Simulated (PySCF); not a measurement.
B3LYP has the VWN-RPA correlation part, as in Gaussian. 

Cartesian coordinates (Å):
```xyz
19

W      0.1012     0.0719    -0.0567
Cl     2.1952    -0.3412    -1.0594
Cl     0.5355     2.3423    -0.5223
C     -0.5814     0.8244     1.8534
H      0.3317     1.0736     2.4353
H     -1.1697     0.0747     2.4183
H     -1.1738     1.7502     1.7357
C      0.6755    -1.4691     1.3453
H     -0.2465    -1.9011     1.7892
H      1.2917    -1.0400     2.1607
H      1.2523    -2.2728     0.8527
C     -0.5363    -1.6506    -1.2002
H      0.2223    -2.4542    -1.1792
H     -0.6414    -1.3060    -2.2514
H     -1.5113    -2.0494    -0.8575
C     -1.9351     0.5387    -0.6097
H     -2.2216     1.5556    -0.2857
H     -2.6083    -0.2012    -0.1270
H     -2.0635     0.4680    -1.7085
```
Charge 0, spin multiplicity 1.

### Question
What is the computed total energy, HOMO–LUMO gap, HOMO, LUMO and charge on the central atom (Mulliken) (B3LYP-D3(BJ)/def2-TZVP // PBE-D3(BJ)/def2-SVP in PySCF)?

### Answer

total energy: -1147.3760 Ha
HOMO–LUMO gap: 3.78 eV
HOMO: -7.64 eV
LUMO: -3.86 eV
charge on the central atom (Mulliken): 1.04 e
